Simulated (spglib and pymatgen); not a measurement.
Space group Pnma (No. 62); a = 7.064 Å, b = 9.534 Å, c = 6.414 Å, α = β = γ = 90.00°

```json
[
 {"atom": "Gd", "site": "4c", "symmetry": ".m.", "x": "0.1006", "y": "0.2500", "z": "0.0397"},
 {"atom": "Sc", "site": "4b", "symmetry": "-1", "x": "0.0000", "y": "0.0000", "z": "0.5000"},
 {"atom": "S", "site": "8d", "symmetry": "1", "x": "0.3153", "y": "0.0683", "z": "0.3240"},
 {"atom": "S", "site": "4c", "symmetry": ".m.", "x": "0.0452", "y": "0.7500", "z": "0.3600"}
]
```

**Question.** List the strongest reflections for Cu Kα radiation (λ = 1.54184 Å).

**Answer.** Simulated powder pattern, Cu Kα, λ = 1.54184 Å (kinematic, ideal powder, no thermal factors, no anomalous dispersion; the 30 strongest lines at most, above 1 %, up to 2θ = 90°):

```csv
2θ (°),d (Å),I/Imax (%),hkl
16.66,5.322,11,(011)
18.61,4.767,28,(020)
18.69,4.748,25,(101)
20.90,4.250,64,(111)
25.22,3.532,8.3,(200)
26.50,3.364,100,(121)
26.92,3.312,29,(210)
27.82,3.207,21,(002)
32.06,2.792,33,(112)
33.68,2.661,18,(022)
33.94,2.641,41,(131)
34.56,2.595,16,(221)
36.07,2.490,10,(122)
37.74,2.383,26,(040)
37.90,2.374,12,(202)
38.09,2.362,32,(230)
39.10,2.304,40,(212)
40.83,2.210,15,(301)
41.96,2.153,41,(311)
45.33,2.001,8.7,(113)
45.94,1.976,9.1,(240)
47.53,1.913,17,(042)
47.82,1.902,12,(232)
48.41,1.880,32,(123)
50.28,1.815,20,(331)
61.54,1.507,12,(161)
62.47,1.487,12,(252)
63.20,1.471,11,(422)
64.55,1.444,12,(351)
80.43,1.194,9.0,(541)
```

Coordinates from mp-510490 of the Materials Project (computed, not measured). Analysis: spglib and pymatgen, 0.01 Å.
